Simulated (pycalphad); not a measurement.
## Effect of Al content in Ti-Al

All values are pycalphad results on the COST 507 light-alloy database (1999) (1 atm), not direct measurements. The database dates from 1999; later assessments differ in places, in temperatures and in the compounds included. Amounts are mole fractions of atoms. Diffusion is slow at the low end, where real alloys seldom reach equilibrium.

```json
[
 {"alloy": "Ti-2.3Al (at.%)", "liquidus (°C)": "1676", "first solid": "bcc", "solidus (°C)": "1675", "phases at 587 °C": "hcp 1.00"},
 {"alloy": "Ti-4.59Al (at.%)", "liquidus (°C)": "1684", "first solid": "bcc", "solidus (°C)": "1682", "phases at 587 °C": "hcp 1.00"},
 {"alloy": "Ti-6.89Al (at.%)", "liquidus (°C)": "1692", "first solid": "bcc", "solidus (°C)": "1689", "phases at 587 °C": "hcp 1.00"},
 {"alloy": "Ti-9.19Al (at.%)", "liquidus (°C)": "1699", "first solid": "bcc", "solidus (°C)": "1696", "phases at 587 °C": "hcp 1.00"},
 {"alloy": "Ti-27.57Al (at.%)", "liquidus (°C)": "1706", "first solid": "bcc", "solidus (°C)": "1700", "phases at 587 °C": "ALM_D019 1.00"}
]
```

Database names, with the compositions (at.%) that they take in these runs: ALM_D019: Ti 72-77 Al 23-28.
